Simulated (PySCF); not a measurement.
Gas-phase reaction: 3 C4H6 (butadiene) + 6 H = 4 C3H6 (propylene)

Energies from PySCF, thermal terms from the rigid-rotor harmonic-oscillator model, ideal gas at 1 bar. 'Table' is the NASA 1993 thermochemical table (part measured, part estimated). † marks an energy on the PBE0/def2-TZVP geometry and frequencies; other levels use their own. MP2 and CCSD(T) freeze the core. Open shells (unrestricted): H (multiplicity 2); the rest are closed-shell singlets. B3LYP is the form with VWN-RPA correlation. MP2 isn't extrapolated to the basis-set limit; its ΔH°(298 K) is -1446.0 kJ in def2-SVP and -1492.0 kJ in def2-TZVPP. CCSD(T) isn't extrapolated to the basis-set limit; its ΔH°(298 K) is -1503.6 kJ in def2-SVP and -1551.3 kJ in def2-TZVPP. The harmonic model lacks anharmonicity and excited electronic states, which grow with temperature; levels with a mode under 35 cm⁻¹ are left out. Internal rotation in C4H6 (butadiene), C3H6 (propylene) is treated as a harmonic vibration of one conformer, which makes the entropy rough.

```json
[
 {"level": "table", "ΔH°(298 K), kJ": "-1559.1", "minus table": "-", "ΔG°(2000 K), kJ": "-449.6"},
 {"level": "B3LYP/def2-TZVP†", "ΔH°(298 K), kJ": "-1555.3", "minus table": "3.8", "ΔG°(2000 K), kJ": "-487.6"},
 {"level": "CCSD(T)/def2-SVP†", "ΔH°(298 K), kJ": "-1503.6", "minus table": "55.5", "ΔG°(2000 K), kJ": "-435.9"},
 {"level": "CCSD(T)/def2-TZVPP†", "ΔH°(298 K), kJ": "-1551.3", "minus table": "7.8", "ΔG°(2000 K), kJ": "-483.6"},
 {"level": "M06-2X/def2-TZVP†", "ΔH°(298 K), kJ": "-1549.1", "minus table": "10.0", "ΔG°(2000 K), kJ": "-481.4"},
 {"level": "MP2/def2-TZVPP†", "ΔH°(298 K), kJ": "-1492.0", "minus table": "67.1", "ΔG°(2000 K), kJ": "-424.3"},
 {"level": "PBE0/def2-TZVP", "ΔH°(298 K), kJ": "-1527.7", "minus table": "31.4", "ΔG°(2000 K), kJ": "-460.0"},
 {"level": "r2SCAN/def2-TZVP†", "ΔH°(298 K), kJ": "-1534.4", "minus table": "24.7", "ΔG°(2000 K), kJ": "-466.7"},
 {"level": "LDA/def2-TZVP†", "ΔH°(298 K), kJ": "-1657.5", "minus table": "-98.4", "ΔG°(2000 K), kJ": "-589.9"}
]
```
